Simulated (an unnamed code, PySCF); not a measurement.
C-H bond dissociation enthalpy, 298 K: 8 cases among saturated hydrocarbons, in kcal/mol. Geometries: B3LYP-D3(BJ)/def2-TZVP minima from the unnamed code, one conformer each, not searched for the lowest. Frequencies are from the unnamed code or PySCF. Valence correlation only, unless marked. Open shells are spin-unrestricted. No spin-orbit coupling. No relativistic terms. Rows marked 298 K are enthalpies with B3LYP-D3(BJ) harmonic zero-point and thermal terms. The column to compare with is coupled cluster with the unnamed code, a level with limits of its own, on species with small T1 and stable references: RI-MP2/CBS(cc-pVTZ,cc-pVQZ)+[CCSD(T)-MP2]/cc-pVTZ. CBS(X,Y): correlation extrapolated as X^-3; Hartree-Fock from the larger set. The bracket is a focal-point correction in the basis named.

The cases are all of a share (8 cases) of this class's members that had been run, up to Cl and in the lowest spin state found, with this coupled-cluster level, T1 under 0.025 (0.045 for open shells), stable and nearly pure references and no caution of the program. Left out: atoms, ions and triplets as subjects, saddle points, species that the lists mark as multireference, runs with a caution of the program, species without sound frequencies. The levels beside PBE were drawn at random too.

```json
[
 {"species (SMILES)": "C[C@@H]1CC[C@H](C)C1, to C[C@@H]1C[CH][C@H](C)C1 + H atom", "coupled cluster": "97.1", "difference of PBE/def2-TZVPD (unnamed code)": "-6.4", "difference of B3LYP-D3(BJ)/def2-TZVPD (unnamed code + dftd3)": "-3.7", "difference of PBE0/def2-TZVPD (unnamed code)": "-6.0", "difference of wB97M-V/def2-TZVPD (unnamed code)": "-1.5", "difference of wB97X-V/def2-TZVPD (unnamed code)": "-2.0", "difference of B2PLYP/def2-TZVPD (unnamed code)": "-3.8", "difference of CCSD(T)/cc-pVDZ (unnamed code)": "-4.6"},
 {"species (SMILES)": "C[C@@H]1CC[C@H](C)C1, to C[C]1CC[C@@H](C)C1 + H atom", "coupled cluster": "95.3", "difference of PBE/def2-TZVPD (unnamed code)": "-8.1", "difference of B3LYP-D3(BJ)/def2-TZVPD (unnamed code + dftd3)": "-4.8", "difference of PBE0/def2-TZVPD (unnamed code)": "-7.4", "difference of wB97M-V/def2-TZVPD (unnamed code)": "-2.1", "difference of wB97X-V/def2-TZVPD (unnamed code)": "-2.8", "difference of B2PLYP/def2-TZVPD (unnamed code)": "-4.6", "difference of CCSD(T)/cc-pVDZ (unnamed code)": "-4.7"},
 {"species (SMILES)": "C[C@@H]1CC[C@H](C)C1, to C[C@H]1C[CH][C@@H](C)C1 + H atom", "coupled cluster": "97.1", "difference of PBE/def2-TZVPD (unnamed code)": "-6.4", "difference of B3LYP-D3(BJ)/def2-TZVPD (unnamed code + dftd3)": "-3.7", "difference of PBE0/def2-TZVPD (unnamed code)": "-6.0", "difference of wB97M-V/def2-TZVPD (unnamed code)": "-1.5", "difference of wB97X-V/def2-TZVPD (unnamed code)": "-2.0", "difference of B2PLYP/def2-TZVPD (unnamed code)": "-3.8", "difference of CCSD(T)/cc-pVDZ (unnamed code)": "-4.6"},
 {"species (SMILES)": "C[C@@H]1CC[C@H](C)C1, to C[C@@H]1[CH][C@H](C)CC1 + H atom", "coupled cluster": "98.0", "difference of PBE/def2-TZVPD (unnamed code)": "-6.1", "difference of B3LYP-D3(BJ)/def2-TZVPD (unnamed code + dftd3)": "-3.5", "difference of PBE0/def2-TZVPD (unnamed code)": "-5.6", "difference of wB97M-V/def2-TZVPD (unnamed code)": "-1.3", "difference of wB97X-V/def2-TZVPD (unnamed code)": "-1.8", "difference of B2PLYP/def2-TZVPD (unnamed code)": "-3.6", "difference of CCSD(T)/cc-pVDZ (unnamed code)": "-4.4"},
 {"species (SMILES)": "C[C@@H]1CC[C@H](C)C1, to C[C]1CC[C@H](C)C1 + H atom", "coupled cluster": "95.3", "difference of PBE/def2-TZVPD (unnamed code)": "-8.1", "difference of B3LYP-D3(BJ)/def2-TZVPD (unnamed code + dftd3)": "-4.8", "difference of PBE0/def2-TZVPD (unnamed code)": "-7.4", "difference of wB97M-V/def2-TZVPD (unnamed code)": "-2.1", "difference of wB97X-V/def2-TZVPD (unnamed code)": "-2.8", "difference of B2PLYP/def2-TZVPD (unnamed code)": "-4.6", "difference of CCSD(T)/cc-pVDZ (unnamed code)": "-4.7"},
 {"species (SMILES)": "C1[C@H]2C[C@@H]12, to C1[C@]2C[C@H]12 + H atom", "coupled cluster": "113.9", "difference of PBE/def2-TZVPD (unnamed code)": "-5.8", "difference of B3LYP-D3(BJ)/def2-TZVPD (unnamed code + dftd3)": "-2.8", "difference of PBE0/def2-TZVPD (unnamed code)": "-4.3", "difference of wB97M-V/def2-TZVPD (unnamed code)": "-0.3", "difference of wB97X-V/def2-TZVPD (unnamed code)": "-1.1", "difference of B2PLYP/def2-TZVPD (unnamed code)": "-3.0", "difference of CCSD(T)/cc-pVDZ (unnamed code)": "-5.2"},
 {"species (SMILES)": "C1[C@H]2C[C@@H]12, to [CH]1[C@@H]2C[C@H]12 + H atom", "coupled cluster": "101.2", "difference of PBE/def2-TZVPD (unnamed code)": "-5.2", "difference of B3LYP-D3(BJ)/def2-TZVPD (unnamed code + dftd3)": "-2.7", "difference of PBE0/def2-TZVPD (unnamed code)": "-3.9", "difference of wB97M-V/def2-TZVPD (unnamed code)": "-0.5", "difference of wB97X-V/def2-TZVPD (unnamed code)": "-0.8", "difference of B2PLYP/def2-TZVPD (unnamed code)": "-3.3", "difference of CCSD(T)/cc-pVDZ (unnamed code)": "-4.6"},
 {"species (SMILES)": "C[C@@H]1CC[C@H](C)C1, to [CH2][C@@H]1CC[C@H](C)C1 + H atom", "coupled cluster": "102.0", "difference of PBE/def2-TZVPD (unnamed code)": "-5.1", "difference of B3LYP-D3(BJ)/def2-TZVPD (unnamed code + dftd3)": "-2.9", "difference of PBE0/def2-TZVPD (unnamed code)": "-4.9", "difference of wB97M-V/def2-TZVPD (unnamed code)": "-0.9", "difference of wB97X-V/def2-TZVPD (unnamed code)": "-1.2", "difference of B2PLYP/def2-TZVPD (unnamed code)": "-3.4", "difference of CCSD(T)/cc-pVDZ (unnamed code)": "-4.3"}
]
```

| level | mean signed difference | median signed difference | mean absolute difference |
|---|---|---|---|
| PBE/def2-TZVPD (unnamed code) | -6.40 | -6.25 | 6.40 |
| B3LYP-D3(BJ)/def2-TZVPD (unnamed code + dftd3) | -3.61 | -3.60 | 3.61 |
| PBE0/def2-TZVPD (unnamed code) | -5.69 | -5.80 | 5.69 |
| wB97M-V/def2-TZVPD (unnamed code) | -1.27 | -1.40 | 1.27 |
| wB97X-V/def2-TZVPD (unnamed code) | -1.81 | -1.90 | 1.81 |
| B2PLYP/def2-TZVPD (unnamed code) | -3.76 | -3.70 | 3.76 |
| CCSD(T)/cc-pVDZ (unnamed code) | -4.64 | -4.60 | 4.64 |

PBE lies above in 0 of 8 cases and within 1 kcal/mol in 0; its mean signed difference is -6.40, the median -6.25, the mean absolute difference 6.40, and the range -8.1 to -5.1 kcal/mol.
